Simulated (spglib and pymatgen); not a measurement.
This cell was written in a non-standard basis with a shifted origin.

```
CELL_PARAMETERS angstrom
     -2.45098    -1.78354   -10.22836
    -13.91914     7.18908    -9.04486
      1.85494     3.23052    -6.51759
ATOMIC_POSITIONS crystal
  Pt 0.24371 0.18858 0.74564
  Pt 0.99155 0.68858 0.35947
  Pt 0.99155 0.18858 0.26315
  Pt 0.28010 0.98022 0.54833
  Pt 0.71557 0.18858 0.03913
  Pt 0.42702 0.89694 0.85027
  Pt 0.86338 0.39694 0.54833
  Pt 0.84374 0.98022 0.48469
  Pt 0.84374 0.48022 0.85027
  Pt 0.42702 0.39694 0.48469
  Pt 0.71557 0.68858 0.13545
  Pt 0.24371 0.68858 0.37266
  Pt 0.86338 0.89694 0.91391
  Pt 0.46341 0.18858 0.02594
  Pt 0.46341 0.68858 0.65296
  Pt 0.28010 0.48022 0.91391
  Y  0.12756 0.34504 0.02057
  Y  0.06384 0.56038 0.71099
  Y  0.11537 0.18858 0.50564
  Y  0.59175 0.68858 0.89296
  Y  0.11537 0.68858 0.86934
  Y  0.64328 0.81678 0.37515
  Y  0.59175 0.18858 0.52926
  Y  0.44048 0.03212 0.02057
  Y  0.80744 0.31678 0.02345
  Y  0.57956 0.53212 0.37803
  Y  0.80744 0.81678 0.71099
  Y  0.26664 0.34504 0.38149
  Y  0.26664 0.84504 0.37803
  Y  0.89968 0.06038 0.68761
  Y  0.64328 0.31678 0.68761
  Y  0.06384 0.06038 0.02345
  Y  0.89968 0.56038 0.37515
  Y  0.44048 0.53212 0.01711
  Y  0.57956 0.03212 0.38149
  Y  0.12756 0.84504 0.01711
```

### Question
What is the symmetry of this crystal? Give space group, standard cell and sites.

### Answer
Orthorhombic, point group mmm, Pearson symbol oP36; the primitive cell holds 36 atoms. Sites, in one of the equivalent choices of origin:

Space group Pnma (No. 62); a = 7.507 Å, b = 14.609 Å, c = 7.580 Å, α = β = γ = 90.00°

| atom | site | symmetry | x | y | z |
|---|---|---|---|---|---|
| Y | 4c | .m. | 0.1818 | 0.2500 | 0.5118 |
| Y | 8d | 1 | 0.3438 | 0.1218 | 0.1679 |
| Y | 8d | 1 | 0.0017 | 0.5935 | 0.1805 |
| Pt | 4c | .m. | 0.1865 | 0.7500 | 0.3599 |
| Pt | 4c | .m. | 0.0482 | 0.2500 | 0.1120 |
| Pt | 8d | 1 | 0.1828 | 0.0416 | 0.4682 |

The structure is the DFT-relaxed one (GGA, GGA+U or r2SCAN) of Materials Project entry mp-12175. Worked out with spglib and pymatgen to 0.01 Å.
